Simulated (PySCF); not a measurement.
Gas-phase reaction: CH3SH ⇌ CS + 2 H2

Method: PySCF energies plus ideal-gas RRHO corrections (1 bar). † marks an energy on the PBE0/def2-TZVP geometry and frequencies. MP2 and CCSD(T) freeze the core. All species are closed-shell singlets. B3LYP is the form with VWN-RPA correlation. MP2 isn't extrapolated to the basis-set limit; its ΔH°(298 K) is 302.8 kJ in def2-SVP and 306.4 kJ in def2-TZVPP. CCSD(T) isn't extrapolated to the basis-set limit; its ΔH°(298 K) is 292.3 kJ in def2-SVP and 297.1 kJ in def2-TZVPP. The harmonic model lacks anharmonicity and excited electronic states, which grow with temperature; levels with a mode under 35 cm⁻¹ are left out. Internal rotation in CH3SH is treated as a harmonic vibration of one conformer, which makes the entropy rough. Warning, large T1 diagnostic: CS (CCSD(T)/def2-SVP†).

ΔH° and ΔS° at 298 K: B3LYP/def2-TZVP† 306 kJ, 218 J/K; BLYP/def2-TZVP† 270 kJ, 218 J/K; CCSD(T)/def2-SVP† 292 kJ, 218 J/K; HF/def2-TZVP† 311 kJ, 218 J/K; MP2/def2-SVP† 303 kJ, 218 J/K; MP2/def2-TZVPP† 306 kJ, 218 J/K.

**Question.** With the heat capacities included, give log10 K (1 bar) at 800, 1000, 1200, 1400, 2500 K from B3LYP/def2-TZVP†, BLYP/def2-TZVP†, CCSD(T)/def2-SVP†, HF/def2-TZVP†, MP2/def2-SVP†, MP2/def2-TZVPP†.

**Answer.** 
```
T (K)  B3LYP/def2-TZVP†  BLYP/def2-TZVP†  CCSD(T)/def2-SVP†  HF/def2-TZVP†  MP2/def2-SVP†  MP2/def2-TZVPP†
-----  ----------------  ---------------  -----------------  -------------  -------------  ---------------
800                -8.1             -5.7               -7.2           -8.4           -7.9             -8.1
1000               -3.9             -2.1               -3.2           -4.2           -3.8             -4.0
1200               -1.2              0.3               -0.6           -1.4           -1.1             -1.2
1400                0.8              2.1                1.3            0.6            0.9              0.7
2500                5.8              6.5                6.1            5.7            5.9              5.8
```
